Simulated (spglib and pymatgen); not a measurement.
```
CELL_PARAMETERS angstrom
      4.84419     2.79679     4.05389
     -4.84419     2.79679     4.05389
      0.00000    -5.59359     4.05389
ATOMIC_POSITIONS crystal
  In 0.00000 0.00000 0.00000
  Mo 0.24018 0.42108 0.56095
  Mo 0.75982 0.57892 0.43905
  Mo 0.56095 0.24018 0.42108
  Mo 0.43905 0.75982 0.57892
  Mo 0.42108 0.56095 0.24018
  Mo 0.57892 0.43905 0.75982
  Se 0.12096 0.74295 0.38518
  Se 0.87904 0.25705 0.61482
  Se 0.38518 0.12096 0.74295
  Se 0.61482 0.87904 0.25705
  Se 0.74295 0.38518 0.12096
  Se 0.25705 0.61482 0.87904
  Se 0.24369 0.24369 0.24369
  Se 0.75631 0.75631 0.75631
```

Compute the reciprocal basis b1, b2, b3 (a_i·b_j = 2π δ_ij).

rows in 1/Å:
```
 0.6485   0.3744   0.5166
-0.6485   0.3744   0.5166
 0.0000  -0.7489   0.5166
```

Zone volume 0.7527 Å⁻³.

How many irreducible k-points remain of a Γ-centred 7×7×7 mesh, with time reversal?

60 of 343.

The structure is the DFT-relaxed one (GGA, GGA+U or r2SCAN) of Materials Project entry mp-20511. (spglib and pymatgen; tolerance 0.01 Å.)
